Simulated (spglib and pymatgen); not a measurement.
**GdP in Fm-3m**

Space group Fm-3m (No. 225); a = b = c = 5.7399 Å, α = β = γ = 90.00°

```tsv
atom	site	symmetry	x	y	z
Gd	4a	m-3m	0.0000	0.0000	0.0000
P	4b	m-3m	0.5000	0.5000	0.5000
```

All Gd atoms are moved by 0.15 Å along [001], the rest is kept.

Problem. Give the symmetry of the changed crystal and its independent sites.

Solution. Tetragonal, point group 4mm (order 8, from 48), Pearson symbol tI4. Sites in one of the equivalent settings:

Space group I4mm (No. 107); a = 4.059 Å, b = 4.059 Å, c = 5.740 Å, α = 90.00°, β = 90.00°, γ = 90.00°

```
atom  site  symmetry       x       y       z
----  ----  --------  ------  ------  ------
Gd      2a       4mm  0.0000  0.0000  0.9739
P       2a       4mm  0.0000  0.0000  0.5000
```

The structure is the DFT-relaxed one (GGA, GGA+U or r2SCAN) of Materials Project entry mp-510401. Analysis: spglib and pymatgen, 0.01 Å.
